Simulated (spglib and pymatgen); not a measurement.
A powder of Er(AlGe)2 is trigonal.

Simulated powder pattern, Co Kα, λ = 1.79026 Å (kinematic, ideal powder, no thermal factors, no anomalous dispersion; the 18 strongest lines at most, above 1 %, up to 2θ = 90°):

| 2θ (°) | I/Imax (%) |
|---|---|
| 15.67 | 32 |
| 28.34 | 6.3 |
| 32.54 | 100 |
| 42.99 | 70 |
| 48.28 | 7.4 |
| 50.18 | 49 |
| 52.90 | 10 |
| 56.93 | 19 |
| 58.63 | 1.0 |
| 61.09 | 18 |
| 66.09 | 3.9 |
| 68.17 | 19 |
| 72.19 | 14 |
| 73.42 | 3.4 |
| 79.28 | 7.7 |
| 82.89 | 16 |
| 87.38 | 12 |
| 89.29 | 19 |

Task: What lattice and cell parameters give these lines?

Result: Centring P, a = b = 4.2222 Å, c = 6.5661 Å, α = β = 90.00°, γ = 120.00°. Lines: 15.67° (0001), 28.34° (1 0 -1 0), 32.54° (0 1 -1 1)+(1 0 -1 1), 42.99° (0 1 -1 2)+(1 0 -1 2), 48.28° (0003), 50.18° (1 1 -2 0), 52.90° (1 1 -2 1), 56.93° (1 0 -1 3)+(0 1 -1 3), 58.63° (2 0 -2 0), 61.09° (2 0 -2 1)+(0 2 -2 1), 66.09° (0004), 68.17° (2 0 -2 2)+(0 2 -2 2), 72.19° (1 1 -2 3), 73.42° (1 0 -1 4)+(0 1 -1 4), 79.28° (0 2 -2 3)+(2 0 -2 3), 82.89° (1 2 -3 1)+(2 1 -3 1), 87.38° (1 1 -2 4), 89.29° (1 2 -3 2)+(2 1 -3 2). The structure behind the pattern has space group P-3m1 (No. 164); the lines alone need not fix it.

Structure: Materials Project mp-13069, relaxed with DFT. Worked out with spglib and pymatgen to 0.01 Å.
